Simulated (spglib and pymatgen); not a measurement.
```xyz
24
Lattice="2.8422 -7.7815 0.0000 2.8422 7.7815 0.0000 -2.5947 0.0000 5.8360" Properties=species:S:1:pos:R:3 pbc="T T T"
Ca     2.1935     5.0411     1.4590
Ca     0.8962    -5.0411     4.3770
H      2.8131     1.4097     0.0809
H      0.2766    -1.4097     5.7551
H      1.5739     1.4097     2.8371
H      1.5158    -1.4097     2.9990
H      0.4094    -0.2418     2.8638
H      2.6803     0.2418     2.9722
H      3.9776    -0.2418     0.0542
H     -0.8879     0.2418     5.7818
S      2.1935    -5.1305     1.4590
S      0.8962     5.1305     4.3770
O      0.6231    -1.1706     2.6463
O      2.4666     1.1706     3.1897
O      3.7639    -1.1706     0.2717
O     -0.6742     1.1706     5.5643
O      3.2938    -4.2688     0.9291
O     -0.2042     4.2688     4.9069
O      1.0931    -4.2688     1.9889
O      1.9965     4.2688     3.8471
O     -0.1727     1.8146     2.6015
O      3.2624    -1.8146     3.2346
O      4.5597     1.8146     0.3165
O     -1.4700    -1.8146     5.5195
```

Question: What is the symmetry of this crystal? Give space group, standard cell and sites.

Answer: Monoclinic, point group 2/m, Pearson symbol mS48; the primitive cell holds 24 atoms. Sites, in one of the equivalent choices of origin:

Space group C2/c (No. 15); a = 5.6843 Å, b = 15.5629 Å, c = 6.3868 Å, α = γ = 90.00°, β = 113.97°

```csv
atom,site,symmetry,x,y,z
Ca,4e,2,0.0000,0.1761,0.7500
H,8f,1,0.0012,0.5906,0.0139
H,8f,1,0.2040,0.4845,0.0093
S,4e,2,0.0000,0.1703,0.2500
O,8f,1,0.1834,0.4248,0.0466
O,8f,1,0.1521,0.2257,0.1592
O,8f,1,0.1731,0.1166,0.4458
```

The structure is the DFT-relaxed one (GGA, GGA+U or r2SCAN) of Materials Project entry mp-753183. Worked out with spglib and pymatgen to 0.01 Å.
